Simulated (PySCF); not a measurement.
GeH8N2Si, SMILES N[SiH2][NH][GeH3]. Atoms are numbered in the order given.

```xyz
12

Si     1.6646     0.2580    -0.3501
N      2.8068     0.4527     0.9304
N      0.2330    -0.4960     0.2716
Ge    -1.5280    -0.1352    -0.1180
H      2.4227    -0.5310    -1.3742
H      1.1497     1.5013    -1.0130
H      2.6044     1.0389     1.7343
H      3.8018     0.4312     0.7323
H      0.3796    -1.3410     0.8223
H     -2.3616    -0.3966     1.1486
H     -2.0721    -1.0231    -1.2560
H     -1.6113     1.3385    -0.5319
```

The structure is a stationary point at r2SCAN-D4/def2-SVP. This is a generated structure with no PubChem entry under its InChIKey; it may be hypothetical. Other conformers were not sampled.

All values below come from PySCF with TDA-PBE/def2-SVPD.

Vertical excitations. Gas-phase values at a fixed geometry.

**Question.** Estimate the UV-visible absorptions. (An estimate is asked for; the answer gives what the named calculation found.)

**Answer.** 
```csv
state,energy (eV),λ (nm),f,main pairs
S1,5.42,229,0.021,HOMO→LUMO 95 %
S2,5.70,218,0.003,"HOMO−1→LUMO 54 %, HOMO→LUMO+1 43 %"
S3,5.71,217,0.044,"HOMO→LUMO+1 51 %, HOMO−1→LUMO 42 %"
S4,5.90,210,0.014,HOMO→LUMO+2 81 %
S5,5.99,207,0.018,HOMO−1→LUMO+1 81 %
S6,6.23,199,0.054,HOMO−1→LUMO+2 87 %
S7,6.41,193,0.015,HOMO→LUMO+3 99 %
S8,6.70,185,0.001,HOMO−1→LUMO+3 98 %
S9,6.77,183,0.043,HOMO→LUMO+4 91 %
S10,6.98,178,0.019,"HOMO→LUMO+5 70 %, HOMO−1→LUMO+4 26 %"
T1,5.17,240,0,HOMO→LUMO 98 %
T2,5.50,226,0,"HOMO−1→LUMO 69 %, HOMO→LUMO+1 23 %"
T3,5.51,225,0,"HOMO→LUMO+1 73 %, HOMO−1→LUMO 24 %"
T4,5.62,221,0,HOMO→LUMO+2 88 %
```
Triplets are in the Tamm–Dancoff approximation.
